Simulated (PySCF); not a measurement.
HfOCl₂, SMILES [O]=[Hf]([Cl])[Cl], multiplicity 1.

The structure is a stationary point at B3LYP-D3(BJ)/def2-SVP. The multiplicity is an assumed one; other spin states were not compared. The def2 effective core potentials stand for the cores of Hf; spin–orbit coupling is left out.

Two levels are set side by side: TDDFT-PBE/def2-SVPD (PySCF) and TDDFT-M06-2X/def2-SVPD (PySCF). Vertical, same geometry. The lowest singlet is HOMO→LUMO 100 % with PBE and HOMO→LUMO 88 % with the other functional; states are paired by order. Differences are taken from unrounded values.

```
quantity                              TDDFT-M06-2X  TDDFT-PBE  TDDFT-PBE minus TDDFT-M06-2X
------------------------------------  ------------  ---------  ----------------------------
lowest singlet excitation (eV)                4.00       3.07                         -0.92
lowest triplet excitation (TDA) (eV)          3.94       3.03                         -0.91
```

A lower first singlet is the usual sign of a functional without exact exchange. Differences between two approximate levels are no errors against the true value.

Rough cost on one machine, each run with all the roots and properties that it gave: TDDFT-M06-2X against TDDFT-PBE about 20 times.
